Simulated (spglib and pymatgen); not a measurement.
Consider the following.

```
Eu4Bi3
1.0
   -4.95920     4.95920     4.95920
    4.95920    -4.95920     4.95920
    4.95920     4.95920    -4.95920
Eu Bi
8 6
Cartesian
  4.24607   5.67233   0.71313
 -1.76647   3.19273   1.76647
  0.71313   4.24607   5.67233
  1.76647   1.76647   1.76647
  4.24607   4.24607   4.24607
  3.19273   1.76647  -1.76647
  0.71313   5.67233  -0.71313
  1.76647  -1.76647   3.19273
 -2.47960   3.71940   4.95920
  1.23980   4.95920   2.47960
  2.47960   1.23980   4.95920
  3.71940   4.95920  -2.47960
  4.95920  -2.47960   3.71940
  4.95920   2.47960   1.23980
```

Reduce this cell to its standard setting and name the space group.

Cubic, point group -43m, Pearson symbol cI28; the primitive cell holds 14 atoms. Sites, in one of the equivalent choices of origin:

Space group I-43d (No. 220); a = 9.918 Å, b = 9.918 Å, c = 9.918 Å, α = 90.00°, β = 90.00°, γ = 90.00°

| atom | site | symmetry | x | y | z |
|---|---|---|---|---|---|
| Eu | 16c | .3. | 0.1781 | 0.1781 | 0.1781 |
| Bi | 12b | -4.. | 0.1250 | 0.5000 | 0.2500 |

Coordinates from mp-1104641 of the Materials Project (computed, not measured). (spglib and pymatgen; tolerance 0.01 Å.)
